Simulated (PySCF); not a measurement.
Gas-phase reaction: 2 CF₄ ⇌ C₂F₅ + 3 F

Energies from PySCF, thermal terms from the rigid-rotor harmonic-oscillator model, ideal gas at 1 bar. † marks an energy on the PBE0/def2-TZVP geometry and frequencies; other levels use their own. MP2 and CCSD(T) freeze the core. 6-31G* has spherical d functions here. Open shells (unrestricted): C₂F₅ (multiplicity 2), F (multiplicity 2, electronic degeneracy 6); the rest are closed-shell singlets. Spin-orbit splitting is ignored; it lowers the true energy and changes the entropy of F. B3LYP is the form with VWN-RPA correlation. C₂F₅: computed as isolated molecules; such fragments, hydroxides, amides, oligomers or adducts are transient or little studied in the gas. MP2 isn't extrapolated to the basis-set limit; its ΔH°(298 K) is 1243.3 kJ in def2-SVP and 1263.0 kJ in def2-TZVPP. CCSD(T) isn't extrapolated to the basis-set limit. The harmonic model lacks anharmonicity and excited electronic states, which grow with temperature; levels with a mode under 35 cm⁻¹ are left out. Internal rotation in C₂F₅ is treated as a harmonic vibration of one conformer, which makes the entropy rough.

ΔH° and ΔS° at 298 K: B3LYP/6-31G* 1217 kJ, 301 J/K; CCSD(T)/def2-SVP† 1168 kJ, 299 J/K; M06-2X/def2-TZVP† 1215 kJ, 299 J/K; MP2/def2-TZVPP† 1263 kJ, 299 J/K; PBE/def2-SVP 1306 kJ, 300 J/K.

**Question.** With the heat capacities included, give log10 K (1 bar) at 500, 800, 1600, 1800, 2500 K from B3LYP/6-31G*, CCSD(T)/def2-SVP†, M06-2X/def2-TZVP†, MP2/def2-TZVPP†, PBE/def2-SVP.

**Answer.** 
```json
[
 {"T (K)": "500", "B3LYP/6-31G*": "-111.2", "CCSD(T)/def2-SVP†": "-106.2", "M06-2X/def2-TZVP†": "-111.1", "MP2/def2-TZVPP†": "-116.1", "PBE/def2-SVP": "-120.6"},
 {"T (K)": "800", "B3LYP/6-31G*": "-63.3", "CCSD(T)/def2-SVP†": "-60.2", "M06-2X/def2-TZVP†": "-63.2", "MP2/def2-TZVPP†": "-66.4", "PBE/def2-SVP": "-69.1"},
 {"T (K)": "1600", "B3LYP/6-31G*": "-23.1", "CCSD(T)/def2-SVP†": "-21.6", "M06-2X/def2-TZVP†": "-23.2", "MP2/def2-TZVPP†": "-24.7", "PBE/def2-SVP": "-26.1"},
 {"T (K)": "1800", "B3LYP/6-31G*": "-18.7", "CCSD(T)/def2-SVP†": "-17.3", "M06-2X/def2-TZVP†": "-18.7", "MP2/def2-TZVPP†": "-20.1", "PBE/def2-SVP": "-21.3"},
 {"T (K)": "2500", "B3LYP/6-31G*": "-8.6", "CCSD(T)/def2-SVP†": "-7.7", "M06-2X/def2-TZVP†": "-8.7", "MP2/def2-TZVPP†": "-9.7", "PBE/def2-SVP": "-10.5"}
]
```
